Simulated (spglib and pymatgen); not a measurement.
Hf6FeSb2 in P-62m

Space group P-62m (No. 189); a = 7.704 Å, b = 7.704 Å, c = 3.587 Å, α = 90.00°, β = 90.00°, γ = 120.00°

```
atom  site  symmetry       x       y       z
----  ----  --------  ------  ------  ------
Hf      3g       m2m  0.7600  0.7600  0.5000
Hf      3f       m2m  0.0000  0.6040  0.0000
Fe      1a      -62m  0.0000  0.0000  0.0000
Sb      2d      -6..  0.3333  0.6667  0.5000
```

In a 2×2×2 supercell of the conventional cell, repeated periodically, the Fe atom at (0.0000, 0.0000, 0.0000) of the first cell is replaced by Sc; no atom relaxes.

**Question.** What space group results, and how do the sites split?

**Answer.** Hexagonal, point group -6m2 (order 12, from 12), Pearson symbol hP72. (No energy is implied.) Sites in one of the equivalent settings:

Space group P-62m (No. 189); a = 15.4084 Å, b = 15.4084 Å, c = 7.1733 Å, α = 90.00°, β = 90.00°, γ = 120.00°

| atom | site | symmetry | x | y | z |
|---|---|---|---|---|---|
| Hf | 6i | ..m | 0.8800 | 0.8800 | 0.2500 |
| Hf | 12l | 1 | 0.1200 | 0.5000 | 0.2500 |
| Hf | 6i | ..m | 0.3800 | 0.3800 | 0.2500 |
| Hf | 3f | m2m | 0.0000 | 0.3020 | 0.0000 |
| Hf | 3g | m2m | 0.6980 | 0.6980 | 0.5000 |
| Hf | 6j | m.. | 0.3020 | 0.5000 | 0.0000 |
| Hf | 6k | m.. | 0.3020 | 0.5000 | 0.5000 |
| Hf | 3f | m2m | 0.1980 | 0.1980 | 0.0000 |
| Hf | 3g | m2m | 0.1980 | 0.1980 | 0.5000 |
| Sc | 1a | -62m | 0.0000 | 0.0000 | 0.0000 |
| Fe | 1b | -62m | 0.0000 | 0.0000 | 0.5000 |
| Fe | 3f | m2m | 0.0000 | 0.5000 | 0.0000 |
| Fe | 3g | m2m | 0.5000 | 0.5000 | 0.5000 |
| Sb | 12l | 1 | 0.1667 | 0.3333 | 0.2500 |
| Sb | 4h | 3.. | 0.3333 | 0.6667 | 0.2500 |

Structure: Materials Project mp-1206135, relaxed with DFT. By spglib and pymatgen, symprec 0.01 Å.
